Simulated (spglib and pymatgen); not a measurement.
Total pair distribution g(r) of the ideal crystal, all pairs weighted alike, broadened by a Gaussian of σ = 0.08 Å:

(r (Å), g(r)): (2.1, 0.00); (2.2, 0.01); (2.3, 0.12); (2.4, 0.64); (2.5, 1.52); (2.6, 2.66); (2.7, 1.80); (2.8, 0.35); (2.9, 0.02); (3.0, 0.06); (3.1, 0.71); (3.2, 2.09); (3.3, 2.05); (3.4, 1.45); (3.5, 1.57); (3.6, 1.93); (3.7, 1.95); (3.8, 1.52); (3.9, 1.58); (4.0, 1.40); (4.1, 0.44); (4.2, 0.14); (4.3, 0.69); (4.4, 1.49); (4.5, 1.15); (4.6, 0.69); (4.7, 0.83); (4.8, 0.62); (4.9, 0.25); (5.0, 0.21); (5.1, 0.44); (5.2, 0.90); (5.3, 1.10); (5.4, 0.60); (5.5, 0.41); (5.6, 0.63); (5.7, 0.85); (5.8, 0.96); (5.9, 1.61); (6.0, 1.52)

### Question
Which structure gives this pair distribution?
(A) BaSnS3, Pnma (No. 62), a = 8.6085 Å, b = 3.9602 Å, c = 14.6978 Å, α = β = γ = 90.00°
(B) BaAlSn, P-6m2 (No. 187), a = b = 4.6965 Å, c = 5.1774 Å, α = β = 90.00°, γ = 120.00°
(C) Nb3SnS6, P6₃22 (No. 182), a = b = 5.8502 Å, c = 14.4534 Å, α = β = 90.00°, γ = 120.00°
(D) Ba2SnS4, P2₁/c (No. 14), a = 8.5868 Å, b = 8.6502 Å, c = 12.1265 Å, α = γ = 90.00°, β = 112.79°

### Answer
A, BaSnS3, Pnma (No. 62), a = 8.6085 Å, b = 3.9602 Å, c = 14.6978 Å, α = β = γ = 90.00°

Other candidates: Ba2SnS4, DFT-relaxed, Materials Project mp-541832; BaAlSn, DFT-relaxed, Materials Project mp-1227950; Nb3SnS6, DFT-relaxed, Materials Project mp-557640.

Structure: Materials Project mp-1183370, relaxed with DFT. (spglib and pymatgen; tolerance 0.01 Å.)
